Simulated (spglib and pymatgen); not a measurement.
**K$_{2}$LiRuF$_{6}$ structure problem**

A powder of K2LiRuF6 is cubic.

Simulated powder pattern, Fe Kα, λ = 1.93735 Å (kinematic, ideal powder, no thermal factors, no anomalous dispersion; the 18 strongest lines at most, above 1 %, up to 2θ = 90°):

```json
[
 {"2θ (°)": "23.59", "I/Imax (%)": "100"},
 {"2θ (°)": "27.31", "I/Imax (%)": "23"},
 {"2θ (°)": "39.00", "I/Imax (%)": "94"},
 {"2θ (°)": "46.09", "I/Imax (%)": "50"},
 {"2θ (°)": "48.27", "I/Imax (%)": "12"},
 {"2θ (°)": "56.34", "I/Imax (%)": "65"},
 {"2θ (°)": "61.93", "I/Imax (%)": "19"},
 {"2θ (°)": "63.72", "I/Imax (%)": "9.1"},
 {"2θ (°)": "70.65", "I/Imax (%)": "33"},
 {"2θ (°)": "75.66", "I/Imax (%)": "16"},
 {"2θ (°)": "83.78", "I/Imax (%)": "38"},
 {"2θ (°)": "88.58", "I/Imax (%)": "17"}
]
```

**Question.** What lattice and cell parameters give these lines?

**Answer.** With 1/d² = (h² + k² + l²)/a², the values of sin²θ stand in the ratios 3 : 4 : 8 : 11 : 12 : 16 : 19 : 20 : 24 : 27 : 32 : 35. Centring F, a = b = c = 8.207 Å, α = β = γ = 90.00°. Lines: 23.59° (111), 27.31° (200), 39.00° (220), 46.09° (311), 48.27° (222), 56.34° (400), 61.93° (331), 63.72° (420), 70.65° (422), 75.66° (511)+(333), 83.78° (440), 88.58° (531). The structure behind the pattern has space group Fm-3m (No. 225); the lines alone need not fix it.

Structure: Materials Project mp-1111923, relaxed with DFT. Worked out with spglib and pymatgen to 0.01 Å.
